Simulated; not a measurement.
DFT, PBE, plane waves, the program's default PAW files: CsHSO4, atoms displaced (from the phase in space group 11, mp-557752) (H2O8S2Cs2), 14 atoms. Basis and mesh were picked for this test and aren't claimed converged.

```json
{
  "cell": "5.60, 5.95, 7.30 Å; 90, 100.2, 90°",
  "distance_to_the_nearest_atom": "1.10 to 3.20 Å",
  "task": "single point",
  "k mesh": "4×4×4",
  "hamiltonian.xc": "pbe",
  "kind_of_files": "paw",
  "scf.occupations.method": "fermi_dirac",
  "scf.occupations.width": "0.05 eV",
  "output.forces": "true",
  "binding of workers (--pin)": "off",
  "k-point pools (--kpoint-pools)": "1",
  "memory maximum (--max-ram)": "8GiB",
  "accuracy": "medium (default)",
  "basis.precision": "auto (default)",
  "basis.xc_grid": "2 (default)",
  "scf.mixing.algorithm": "auto (default)",
  "scf.mixing.preconditioner": "auto (default)",
  "scf.convergence.dr2_threshold": "2.39328e-07 (default)",
  "scf.lower_state_search": "light (default)",
  "k-points after symmetry": "36",
  "bands_at_the_start": "54",
  "electrons": "80",
  "plane waves at Γ": "4675",
  "cutoff (eV)": "420",
  "FFT grid": "40×40×50",
  "symmetry_operations": "1"
}
```

One run each.

All on 4 threads. Base settings, kept where nothing else is said: scf.eigensolver.kind = auto (default), scf.eigensolver.mixed_precision = false (default), scf.eigensolver.cushion = auto (default), scf.eigensolver.full_accuracy = false (default), scf.algorithm = auto (default) (scf.eigensolver.max_subspace_factor, scf.eigensolver.real_solve not set). The settings tried:
- scf.eigensolver.full_accuracy = true
- scf.eigensolver.kind = davidson, scf.eigensolver.cushion = true
- scf.eigensolver.kind = davidson, scf.eigensolver.max_subspace_factor = 2
- scf.eigensolver.mixed_precision = true
- the base settings
- scf.algorithm = direct_min
- scf.eigensolver.kind = davidson, scf.eigensolver.mixed_precision = true
- scf.eigensolver.kind = davidson
- scf.algorithm = density_mixing
- scf.eigensolver.kind = davidson, scf.eigensolver.max_subspace_factor = 6
- scf.eigensolver.real_solve = false

### Question
Which settings need the fewest applications of H to a band, which the most, and do any fail to converge?

### Answer
Fewest applications of H to a band, with those close behind: scf.eigensolver.real_solve = false (33696); the base settings (33776); scf.algorithm = density_mixing (33776). Most among those that reach the base run's result: scf.algorithm = direct_min (97887). All converged.

```tsv
setting	applications of H to a band	SCF iterations (all cycles of the run, searches included)	end
scf.eigensolver.real_solve = false	33696	7	converged
the base settings	33776	7	converged
scf.algorithm = density_mixing	33776	7	converged
scf.eigensolver.kind = davidson, scf.eigensolver.max_subspace_factor = 6	45318	7	converged
scf.eigensolver.kind = davidson	47321	7	converged
scf.eigensolver.kind = davidson, scf.eigensolver.mixed_precision = true	48044	7	converged
scf.eigensolver.mixed_precision = true	48044	7	converged
scf.eigensolver.kind = davidson, scf.eigensolver.cushion = true	53720	8	converged
scf.eigensolver.kind = davidson, scf.eigensolver.max_subspace_factor = 2	56758	8	converged
scf.eigensolver.full_accuracy = true	79414	7	converged
scf.algorithm = direct_min	97887	7	converged
```

An iteration's cost differs between solvers, so these counts don't give the time.

Keys are those of the program.
